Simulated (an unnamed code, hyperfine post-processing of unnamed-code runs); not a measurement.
# A contact shift by hand: 43Ca in CaMnSe2

A spin-polarised calculation (DFT, PBEsol+U, plane-wave PAW, default files (PAW set soft_2), collinear spin, scalar-relativistic; the unnamed code) with all Mn moments parallel (S = 2.5 each) puts a spin density ρ↑ − ρ↓ of 0.4307 e/Å³, counted along the moments, at one Ca nucleus (12 Mn through links of 89° (12) and 176° (6)). Take g = 2, spin-only moments and Θ = 0 K (a pure Curie law); γ/2π of 43Ca is -2.8689 MHz/T.

**Task.** Find the contact field, the hyperfine constant and the contact shift at 320 K and 290 K, supposing that the crystal is a paramagnet with these local moments at both.

1. A spin density ρ_s carries a moment density μB ρ_s, and the contact field is B_c = (2μ₀/3) μB ρ_s. For 1 e/Å³ that is 7.769 T, so B_c = 3.346 T.

2. With H = A S·I summed over the ions, A = γB_c/(2πS) = -2.8689 × 3.346 / 2.5 = -3.84 MHz.

3. In a field B0 the paramagnet reaches only a fraction of saturation, M/M_sat = g μB (S + 1) B0 / [3 k_B (T − Θ)]. At 320 K this is 4.8979e-03 per tesla, or 3.45 % at 7.05 T.

4. The shift is that fraction of B_c over B0, so B0 drops out: δ = 3.346 × 4.8979e-03 × 10⁶ = 16400 ppm at 320 K.

5. At 290 K it scales by (320 − Θ)/(290 − Θ) = 1.103, to 18100 ppm.

6. The sign says that the spin at the nucleus is parallel to the Mn moments, as where half-filled orbitals delocalise onto the site. Over this level and the 2 others of the session's ladder with the same moment and an open gap (any hybrids aside), the field runs from 2.97 to 4.22 T. Orbital and pseudocontact parts are not included.

Measured cost of this study's runs, whether or not they are used above (unnamed code, CaMnSe2, 8 atoms), all on 4 threads of Arm Neoverse V1, shared host:

| run | level | k-mesh | cutoff | runs | wall time |
| --- | --- | --- | --- | --- | --- |
| relaxation of atoms and fields at the nuclei | PBEsol+U, spin-polarised | 6×6×6 | 420 eV | 1 | 81 s |
| SCF and fields at the nuclei | PBEsol+U, spin-polarised | 7×7×7 | 420 eV | 3 | 36 to 74 s each |
| SCF and fields at the nuclei | r2SCAN, spin-polarised | 7×7×7 | 500 eV | 1 | 2.1 min |
| SCF and fields at the nuclei (altered settings) | PBEsol+U, spin-polarised | 7×7×7 | 420 eV | 2 | 72 s to 1.8 min each |

[Hosts, paths, dates, database ids (printed as entryN), source tags and the programs' standing remarks are cut or masked in the printed files.]
